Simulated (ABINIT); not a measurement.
ABINIT 10.0.3, DFT, PBE, plane waves, JTH v2.0 PBE PAW: Sc3InC (from the phase in space group 221, mp-8578) (CSc3In), 5 atoms. Basis and mesh were picked for this test and aren't claimed converged.

```yaml
cell: 4.55, 4.55, 4.55 Å; 90, 90, 90°
task: scf
ecut: 22 Ha
pawecutdg: 44 Ha
nband: 32
k mesh (ngkpt): 4×4×4
shiftk: 0×0×0
nstep: 100
tolvrs: 1e-09
occopt: 7
tsmear: 0.002 Ha
prtwf: 0
prtden: 0
paral_kgb: 1
ranks over k-points and spins (np_spkpt): 2
ranks over bands (npband): 1
ranks over FFT planes (npfft): 1
bands a rank in one block (bandpp): 32
wfoptalg: 114
nline: 4 (default)
kptopt: 1 (default)
k-points after symmetry: 10
bands: 32
symmetry_operations: 48
```

Settings of this run: diemac = 12, iprcel = 0, iscf = 17, diemix = 0.2, npulayit = 7, dielng = 1.07748; 2 ranks.

```tsv
iteration	deltaE (Ha)	residm	nres2
1	-2.051E+02	7.138E-04	3.590E+01
2	1.093E-01	2.879E-05	1.101E+01
3	5.086E-02	4.328E-05	1.546E+00
4	2.363E-03	6.594E-04	5.945E-01
5	2.546E-03	4.223E-05	8.874E-02
6	1.450E-04	3.294E-05	2.854E-03
7	-9.609E-06	3.926E-06	2.494E-03
8	2.019E-06	8.023E-06	7.788E-05
9	-6.466E-07	5.489E-07	4.969E-05
10	-3.324E-08	3.150E-07	7.337E-06
11	-1.889E-07	7.529E-08	3.771E-06
12	-1.135E-07	1.680E-07	2.450E-06
13	-6.507E-08	2.604E-08	1.525E-06
14	-4.357E-08	2.573E-08	9.810E-07
15	-2.865E-08	1.398E-08	6.258E-07
16	-1.827E-08	7.514E-09	4.012E-07
17	-1.153E-08	9.666E-10	2.575E-07
18	-7.188E-09	3.243E-09	1.652E-07
19	-4.210E-09	8.610E-10	1.058E-07
20	-3.119E-09	1.836E-09	6.801E-08
21	-2.405E-09	2.765E-10	4.364E-08
22	-1.299E-09	4.282E-10	2.810E-08
23	-1.142E-09	4.144E-11	1.781E-08
24	-5.267E-10	1.183E-10	1.142E-08
25	-1.986E-10	1.899E-11	7.302E-09
26	-1.228E-10	7.724E-11	4.665E-09
27	-1.375E-10	1.855E-12	3.001E-09
28	-2.267E-10	2.730E-11	1.901E-09
29	-7.776E-11	6.821E-13	1.223E-09
30	-3.126E-11	8.158E-13	7.876E-10
```

It converged after 30 SCF iterations.

Question: The cycle is slow. Which setting should be changed?

Answer: Several could match; the one computed here: diemix = 0.7 (default) (10 SCF iterations), all else kept. The other changes of this size gave: diemix = 0.4 (14). The first change moves the result by: energy under 0.001 meV/atom, pressure under 0.001 GPa. Counts are of single runs.
